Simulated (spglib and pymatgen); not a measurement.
**SnIBr in Pnma**

Space group Pnma (No. 62); a = 9.110 Å, b = 4.402 Å, c = 11.060 Å, α = β = γ = 90.00°

```json
[
 {"atom": "Sn", "site": "4c", "symmetry": ".m.", "x": "0.1105", "y": "0.2500", "z": "0.1573"},
 {"atom": "I", "site": "4c", "symmetry": ".m.", "x": "0.0153", "y": "0.2500", "z": "0.6796"},
 {"atom": "Br", "site": "4c", "symmetry": ".m.", "x": "0.3412", "y": "0.2500", "z": "0.4529"}
]
```

In the conventional cell, repeated periodically, the Br atom at (0.3412, 0.2500, 0.4529) of the first cell is removed; no atom relaxes.

Give the symmetry of the changed crystal and its independent sites.

Monoclinic, point group m (order 2, from 8), Pearson symbol mP11. Geometry alone; nothing is said of energy. Sites in one of the equivalent settings:

Space group Pm (No. 6); a = 9.1105 Å, b = 4.4023 Å, c = 11.0598 Å, α = β = γ = 90.00°

```tsv
atom	site	symmetry	x	y	z
Sn	1a	m	0.1105	0.0000	0.1573
Sn	1b	m	0.8895	0.5000	0.8427
Sn	1b	m	0.3895	0.5000	0.6573
Sn	1a	m	0.6105	0.0000	0.3427
I	1a	m	0.0153	0.0000	0.6796
I	1b	m	0.9847	0.5000	0.3203
I	1b	m	0.4847	0.5000	0.1796
I	1a	m	0.5153	0.0000	0.8204
Br	1b	m	0.6588	0.5000	0.5471
Br	1b	m	0.1588	0.5000	0.9529
Br	1a	m	0.8412	0.0000	0.0471
```

Coordinates from mp-1208879 of the Materials Project (computed, not measured). Worked out with spglib and pymatgen to 0.01 Å.
